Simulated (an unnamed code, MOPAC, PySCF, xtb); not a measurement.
Pair of molecules: CHN (SMILES C#N) (first 3 atoms) with AsH3 (SMILES [AsH3]); geometry from B3LYP-D3(BJ)/def2-TZVP, rigid monomers moved along the line of their centres of mass till N2···As4 is 3.91 Å.
(charge 0, multiplicity 1):
```xyz
7

C      0.67961     0.21391    -0.39600
N      1.23491     0.01475     0.58634
H      0.16018     0.39958    -1.30912
As    -0.24435    -0.10799     4.19952
H      0.97854     0.79436     4.28764
H      0.61118    -1.35990     4.06463
H     -0.32403    -0.25173     5.71922
```

Interaction energies are E(AB) − E(A) − E(B) at the monomers' geometry in the complex; basis-set methods are counterpoise corrected. Rows marked so take none.

Rows in 6-31G* carry no dispersion term and start afresh at each structure (6-31G* with six Cartesian d functions); the Pople sets are all-electron and without relativity. MP2/6-31G* freezes PySCF's default core, which leaves 3d correlated. The state reached by AM1 isn't checked.

Codes used: unnamed code (Gaussian basis) for Hartree–Fock, density functionals and correlated methods; MOPAC for AM1 (differences of heats of formation); PySCF for 6-31G* rows, the dispersion terms; xtb for the GFN methods.

| level | interaction energy (kcal/mol) |
|---|---|
| GFN-FF | -1.29 |
| AM1 | -0.13 |
| HF/aug-cc-pVDZ | -0.40 |
| PBE/def2-TZVPPD | -0.64 |
| r2SCAN/def2-TZVPPD | -0.70 |
| B3LYP/6-31G* (no counterpoise) | -0.86 |
| B3LYP/def2-TZVPPD | -0.26 |
| PBE0-D4/def2-TZVPPD | (withheld) |
| MP2/6-31G* | -0.71 |

**Question.** Fill in the missing entries.

**Answer.** 
- PBE0-D4/def2-TZVPPD, interaction energy (kcal/mol): -1.07

The unnamed code is a first-principles code.
